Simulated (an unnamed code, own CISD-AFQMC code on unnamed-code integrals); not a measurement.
CH2AlCl, SMILES `[AlH2][C]Cl` (excited singlet) (charge 0, multiplicity 1). This singlet is an excited state, 0.62 eV above the relaxed triplet at the level frozen-core CCSD(T)/cc-pVTZ // PBE0-D3(BJ)/def2-TZVP (unnamed code).

Cartesian coordinates (Å):
```xyz
5

Al    -0.7951     0.0365     0.0076
C      1.0482    -0.0478    -0.0119
Cl     2.6532    -0.1221    -0.0133
H     -1.5190    -1.3658    -0.0535
H     -1.3873     1.4992     0.0711
```
Charge 0, spin multiplicity 1.

Frozen-core correlation energies in cc-pVDZ at a geometry from PBE0-D3(BJ)/def2-TZVP, on an HF energy of -740.30709 Ha (<S^2> = 0.00, restricted and unstable towards unrestricted orbitals). Wave-function levels are from the unnamed code, the walk from an own CISD-AFQMC code on the unnamed code integrals (time step 0.005/Ha, trial state from CCSD amplitudes, largest double 0.08).

```csv
level,correlation energy (mHa)
MP2,-310.5
CCSD,-353.5
CCSD(T),-365.4
CCSDT(Q),-368.3
```

Problem. What correlation energy does phaseless AFQMC give, and where does it lie among these levels?

Solution. -368.9 ± 0.4 mHa (one standard error). AFQMC minus each level: MP2 -58.4 mHa, CCSD -15.4 mHa, CCSD(T) -3.6 mHa, CCSDT(Q) -0.6 mHa.
